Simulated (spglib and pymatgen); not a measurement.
# CaCd2Cu9: a form to analyse

An unreduced description of a crystal follows.

```xyz
24
Lattice="0.0000 8.3463 -5.1037 0.0000 0.0000 5.1037 8.3463 8.3463 0.0000" Properties=species:S:1:pos:R:3 pbc="T T T"
Ca     0.4348     2.2046    -0.4108
Ca     4.6080     6.3777    -0.4108
Cd     3.5825    11.5764    -0.4108
Cd     1.4604     7.4033    -0.4108
Cd     7.7556    13.6985    -0.4108
Cd     5.6335     9.5254    -0.4108
Cu     1.9198     4.8928    -1.6731
Cu     6.0930    12.0359     0.8514
Cu     3.1230     9.0659     0.8514
Cu     6.3251    14.1939    -2.9627
Cu     4.6080    10.5509    -2.9627
Cu     0.4348     6.3777    -2.9627
Cu     7.2962     7.8627     3.4306
Cu     4.0778     4.6607     2.1410
Cu     0.9650     8.8338    -2.9627
Cu     3.1230     9.0659    -1.6731
Cu     7.0641    10.0207     2.1410
Cu     6.0930    12.0359    -1.6731
Cu     2.1519     2.7348     2.1410
Cu     8.2510    12.2680     2.1410
Cu     5.1382     8.0948     2.1410
Cu     1.9198     4.8928     0.8514
Cu     7.2962     7.8627     0.8514
Cu     2.8909     6.9079     2.1410
```

### Question
Reduce this cell to its standard setting and name the space group.

### Answer
Tetragonal, point group 4/mmm, Pearson symbol tP24; the primitive cell holds 24 atoms. Sites, in one of the equivalent choices of origin:

Space group P4/mbm (No. 127); a = 8.346 Å, b = 8.346 Å, c = 5.104 Å, α = 90.00°, β = 90.00°, γ = 90.00°

```json
[
 {"atom": "Ca", "site": "2a", "symmetry": "4/m..", "x": "0.0000", "y": "0.0000", "z": "0.0000"},
 {"atom": "Cd", "site": "4g", "symmetry": "m.2m", "x": "0.3771", "y": "0.1229", "z": "0.0000"},
 {"atom": "Cu", "site": "8j", "symmetry": "m..", "x": "0.2057", "y": "0.0635", "z": "0.5000"},
 {"atom": "Cu", "site": "2c", "symmetry": "m.mm", "x": "0.0000", "y": "0.5000", "z": "0.5000"},
 {"atom": "Cu", "site": "8k", "symmetry": "..m", "x": "0.1779", "y": "0.3221", "z": "0.2473"}
]
```

Structure: Materials Project mp-1190573, relaxed with DFT. Analysis: spglib and pymatgen, 0.01 Å.
